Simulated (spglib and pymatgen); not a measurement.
# CsTaSe3: a form to analyse

```cif
data_Cs2Se6Ta2
_chemical_formula_sum 'Cs2 Ta2 Se6'
_space_group_name_H-M_alt 'P63mc'
_space_group_IT_number 186
_space_group_name_Hall 'P 6c -2c'
_cell_length_a 7.68438
_cell_length_b 7.68438
_cell_length_c 6.18528
_cell_angle_alpha 90.000
_cell_angle_beta 90.000
_cell_angle_gamma 120.000
loop_
_atom_site_label
_atom_site_type_symbol
_atom_site_symmetry_multiplicity
_atom_site_Wyckoff_symbol
_atom_site_fract_x
_atom_site_fract_y
_atom_site_fract_z
_atom_site_occupancy
Cs1 Cs 2 b 0.33333 0.66667 0.25225 1
Ta1 Ta 2 a 0.00000 0.00000 0.45510 1
Se1 Se 6 c 0.31451 0.15725 0.24934 1
```

**Question.** List the strongest reflections for Co Kα radiation (λ = 1.79026 Å).

**Answer.** Simulated powder pattern, Co Kα, λ = 1.79026 Å (kinematic, ideal powder, no thermal factors, no anomalous dispersion; the 30 strongest lines at most, above 1 %, up to 2θ = 90°):

```csv
2θ (°),d (Å),I/Imax (%),hkl
15.46,6.655,100,(1 0 -1 0)
22.79,4.531,7.9,(1 0 -1 1)
26.94,3.842,52,(1 1 -2 0)
33.65,3.093,11,(0002)
35.57,2.930,96,(2 0 -2 1)
37.23,2.805,30,(1 0 -1 2)
41.69,2.515,9.6,(2 1 -3 0)
43.62,2.409,11,(1 1 -2 2)
46.55,2.265,56,(2 0 -2 2)
47.60,2.218,11,(3 0 -3 0)
54.61,1.951,32,(2 1 -3 2)
55.54,1.921,40,(2 2 -4 0)
58.02,1.846,7.0,(3 1 -4 0)
59.55,1.803,5.1,(3 0 -3 2)
61.43,1.753,20,(2 0 -2 3)
66.53,1.632,8.0,(2 2 -4 2)
67.72,1.607,14,(4 0 -4 1)
68.77,1.585,11,(3 1 -4 2)
70.74,1.546,5.1,(0004)
71.79,1.527,6.6,(3 2 -5 0)
72.93,1.506,4.4,(1 0 -1 4)
75.32,1.465,14,(4 0 -4 2)
76.11,1.452,6.7,(4 1 -5 0)
77.22,1.435,4.7,(1 1 -2 4)
79.34,1.402,4.0,(2 0 -2 4)
81.67,1.369,4.5,(3 2 -5 2)
85.61,1.317,5.2,(2 1 -3 4)
85.84,1.315,3.6,(4 1 -5 2)
87.47,1.295,7.6,(4 0 -4 3)
89.76,1.269,3.3,(3 0 -3 4)
```

Structure: Materials Project mp-1225880, relaxed with DFT. (spglib and pymatgen; tolerance 0.01 Å.)
